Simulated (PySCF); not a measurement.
Gas-phase reaction: 2 Sb(CH3)3 → 2 Sb + 3 C2H2 (acetylene) + 6 H2

Energies from PySCF (xtb for GFN2), thermal terms from the rigid-rotor harmonic-oscillator model, ideal gas at 1 bar. † marks an energy on the PBE0/def2-TZVP geometry and frequencies; other levels use their own. MP2 and CCSD(T) freeze the core. Open shells (unrestricted): Sb (multiplicity 4); the rest are closed-shell singlets. GFN2 has no spin-polarisation term. B3LYP is the form with VWN-RPA correlation. Sb: scalar-relativistic def2 core potential, no spin-orbit coupling. MP2 isn't extrapolated to the basis-set limit; its ΔH°(298 K) is 1055.2 kJ in def2-SVP and 1154.0 kJ in def2-TZVPP. CCSD(T) isn't extrapolated to the basis-set limit. The harmonic model lacks anharmonicity and excited electronic states, which grow with temperature; levels with a mode under 35 cm⁻¹ are left out. Soft modes under 120 cm⁻¹ make the harmonic entropy rough for Sb(CH3)3.

```csv
level,"ΔE electronic, kJ","ΔH°(298 K), kJ","ΔS°(298 K), J/K","ΔG°(1600 K), kJ"
B3LYP/def2-TZVP†,1282,1132,1028,-571
CCSD(T)/def2-SVP†,1195,1044,1028,-659
GFN2-xTB,1437,1266,1027,-437
MP2/def2-SVP†,1206,1055,1028,-647
MP2/def2-TZVPP†,1305,1154,1028,-548
PBE/def2-SVP,1428,1285,1024,-403
PBE0/def2-SVP†,1462,1311,1028,-391
PBE0/def2-TZVP,1430,1279,1028,-423
r2SCAN/def2-TZVP†,1387,1236,1028,-466
ωB97X-V/def2-TZVP†,1461,1310,1028,-392
```
ΔH° is lowest at CCSD(T)/def2-SVP† and highest at PBE0/def2-SVP†. No reference value is set beside these.
